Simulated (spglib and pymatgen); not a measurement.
Simulated powder pattern, Co Kα, λ = 1.79026 Å (kinematic, ideal powder, no thermal factors, no anomalous dispersion; the 14 strongest lines at most, above 1 %, up to 2θ = 90°):

| 2θ (°) | I/Imax (%) |
|---|---|
| 18.21 | 57 |
| 18.57 | 71 |
| 21.27 | 62 |
| 27.85 | 58 |
| 32.51 | 76 |
| 32.73 | 86 |
| 32.78 | 72 |
| 33.28 | 81 |
| 34.68 | 78 |
| 36.33 | 92 |
| 37.21 | 70 |
| 37.75 | 65 |
| 43.91 | 100 |
| 55.67 | 55 |

Task: To which candidate does the pattern belong?
A. MgInBr3, Pnma (No. 62), a = 9.5484 Å, b = 3.9566 Å, c = 15.4548 Å, α = β = γ = 90.00°
B. CrInBr3, P2₁/c (No. 14), a = 4.2959 Å, b = 15.1551 Å, c = 9.5324 Å, α = γ = 90.00°, β = 96.14°
C. InGaBr4, P2/c (No. 13), a = 8.9397 Å, b = 7.5067 Å, c = 13.1739 Å, α = γ = 90.00°, β = 105.86°
D. KInBr3, P-3 (No. 147), a = b = 8.6041 Å, c = 10.8759 Å, α = β = 90.00°, γ = 120.00°

Result: C, InGaBr4, P2/c (No. 13), a = 8.9397 Å, b = 7.5067 Å, c = 13.1739 Å, α = γ = 90.00°, β = 105.86°

Other candidates: CrInBr3, DFT-relaxed, Materials Project mp-28532; MgInBr3, DFT-relaxed, Materials Project mp-29483; KInBr3, DFT-relaxed, Materials Project mp-28529.

The structure is the DFT-relaxed one (GGA, GGA+U or r2SCAN) of Materials Project entry mp-541283. Analysis: spglib and pymatgen, 0.01 Å.
